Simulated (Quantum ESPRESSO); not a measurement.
**Ca3AsBr3 (Pm-3m) under strain**

```xyz
7
Lattice="5.9325 0.0000 0.0000 0.0000 5.9325 0.0000 0.0000 0.0000 5.9325" Properties=species:S:1:pos:R:3 pbc="T T T"
Ca     2.9662     0.0000     0.0000
Ca     0.0000     2.9662     0.0000
Ca     0.0000     0.0000     2.9662
As     0.0000     0.0000     0.0000
Br     0.0000     2.9662     2.9662
Br     2.9662     0.0000     2.9662
Br     2.9662     2.9662     0.0000
```
The geometry is a computed Materials Project entry, not a measured one. It is Ca3AsBr3 in Pm-3m; whether this form has been observed was not checked. Stability against distortions was not tested.

Isotropic strain: all lattice vectors are scaled together, so the volume changes by about three times as much; fractional positions kept.

Method: field gradients by a PBE PAW density (pw.x of a modified build of Quantum ESPRESSO, JTH datasets) with the all-electron reconstruction of Petrilli and co-workers, 20 Ha, k-mesh 4×4×4 through Γ. Values are those of the named site's first atom. Cores are frozen. Against all-electron runs on small test molecules, this scheme's |Vzz| missed by −8 % on As, −5 % on Br. Ca had no test against all-electron runs. Static lattice: thermal averaging is not included.

Unchanged cell: Vzz Ca (a.u.) = -0.427, Vzz Br (a.u.) = -1.274.

Question: How do these values move along the path (lattice scale factor: 0.98, 1.02)?

Answer: 
```csv
lattice scale factor,Vzz Ca (a.u.),Vzz Br (a.u.)
0.98,-0.445,-1.155
1,-0.427,-1.274
1.02,-0.407,-1.381
```
